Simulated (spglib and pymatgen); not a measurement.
Mn$_{3}$Sb: one structure

Mn$_{3}$Sb is taken in the cubic space group Pm-3m (No. 221), the Cu3Au type structure, Pearson symbol cP4. Lattice parameters: a = b = c = 3.813 Å, α = β = γ = 90.00°. Mn on 3c sees 8 Mn at 2.696 Å and 4 Sb at 2.696 Å (cuboctahedral). Sb on 1a has 12 Mn at 2.696 Å (cuboctahedral). (Neighbours: up to the widest gap in distance over summed covalent radii, below 1.35, at either atom.)

Question: Which lines does a powder of this crystal give with Cu Kα radiation (λ = 1.54184 Å)?

Answer: Simulated powder pattern, Cu Kα, λ = 1.54184 Å (kinematic, ideal powder, no thermal factors, no anomalous dispersion; the 30 strongest lines at most, above 1 %, up to 2θ = 90°):

```
2θ (°)  d (Å)  I/Imax (%)          hkl
------  -----  ----------  -----------
23.33   3.813          16        (100)
33.23   2.696          14        (110)
40.99   2.202         100        (111)
47.70   1.907          47        (200)
53.75   1.705         7.3        (210)
59.37   1.557         5.5        (211)
69.75   1.348          28        (220)
74.67   1.271         3.6  (221)+(300)
79.48   1.206         2.5        (310)
84.21   1.150          33        (311)
88.90   1.101         9.7        (222)
```

The structure is the DFT-relaxed one (GGA, GGA+U or r2SCAN) of Materials Project entry mp-1636. (spglib and pymatgen; tolerance 0.01 Å.)
